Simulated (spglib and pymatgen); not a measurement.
The cell below is in an arbitrary setting: basis, origin, orientation and order of atoms are not standard.

```
Ni(AsO2)2
1.0
   -2.82203     5.80073     5.10398
   -3.50123    11.02722    -1.21151
   -8.76381     9.25759    -2.11003
As Ni O
8 4 16
Direct
  0.44442   0.06571   0.29755
  0.07874   0.57821   0.79755
  0.78510   0.22503   0.29755
  0.07874   0.56571   0.29755
  0.78510   0.21253   0.79755
  0.44442   0.71253   0.79755
  0.41942   0.07821   0.79755
  0.41942   0.72503   0.29755
  0.93192   0.14537   0.54755
  0.93192   0.64537   0.04755
  0.93192   0.14537   0.04755
  0.93192   0.64537   0.54755
  0.56960   0.32653   0.54755
  0.96140   0.25791   0.29755
  0.68648   0.03283   0.29755
  0.29424   0.96421   0.54755
  0.93192   0.46421   0.54755
  0.96140   0.00335   0.79755
  0.93192   0.96421   0.04755
  0.17736   0.75791   0.29755
  0.68648   0.50335   0.79755
  0.90244   0.78739   0.79755
  0.90244   0.53283   0.29755
  0.29424   0.46421   0.04755
  0.93192   0.32653   0.04755
  0.56960   0.82653   0.04755
  0.93192   0.82653   0.54755
  0.17736   0.28739   0.79755
```

Q: Determine the space group and list the independent atoms.

A: Tetragonal, point group 4/mmm, Pearson symbol tP28; the primitive cell holds 28 atoms. Sites, in one of the equivalent choices of origin:

Space group P4₂/mbc (No. 135); a = 8.226 Å, b = 8.226 Å, c = 5.624 Å, α = 90.00°, β = 90.00°, γ = 90.00°

```json
[
 {"atom": "Ni", "site": "4d", "symmetry": "2.22", "x": "0.0000", "y": "0.5000", "z": "0.2500"},
 {"atom": "As", "site": "8h", "symmetry": "m..", "x": "0.1703", "y": "0.1828", "z": "0.0000"},
 {"atom": "O", "site": "8g", "symmetry": "..2", "x": "0.3188", "y": "0.1812", "z": "0.2500"},
 {"atom": "O", "site": "8h", "symmetry": "m..", "x": "0.1375", "y": "0.3920", "z": "0.0000"}
]
```

The structure is the DFT-relaxed one (GGA, GGA+U or r2SCAN) of Materials Project entry mp-1096784. Worked out with spglib and pymatgen to 0.01 Å.
